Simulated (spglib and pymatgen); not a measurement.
# CaEuSi₄ structure problem

This cell was written in a non-standard basis with a shifted origin.

```
CELL_PARAMETERS angstrom
     -5.72826    -1.67780     0.89217
     -0.94045    -4.57256     5.77583
      2.45068     3.21492     1.36763
ATOMIC_POSITIONS crystal
  Ca 0.20204 0.35129 0.49588
  Eu 0.45204 0.85129 0.99588
  Si 0.78663 0.18211 0.49588
  Si 0.86750 0.02037 0.99588
  Si 0.61745 0.52047 0.49588
  Si 0.03658 0.68221 0.99588
```

Reduce this cell to its standard setting and name the space group.

Tetragonal, point group -42m, Pearson symbol tI12; the primitive cell holds 6 atoms. Sites, in one of the equivalent choices of origin:

Space group I-4m2 (No. 119); a = b = 4.2675 Å, c = 13.5716 Å, α = β = γ = 90.00°

```csv
atom,site,symmetry,x,y,z
Ca,2d,-4m2,0.5000,0.0000,0.2500
Eu,2a,-4m2,0.0000,0.0000,0.0000
Si,4f,2mm.,0.0000,0.5000,0.1654
Si,4e,2mm.,0.0000,0.0000,0.4155
```

Coordinates from mp-1227177 of the Materials Project (computed, not measured). (spglib and pymatgen; tolerance 0.01 Å.)
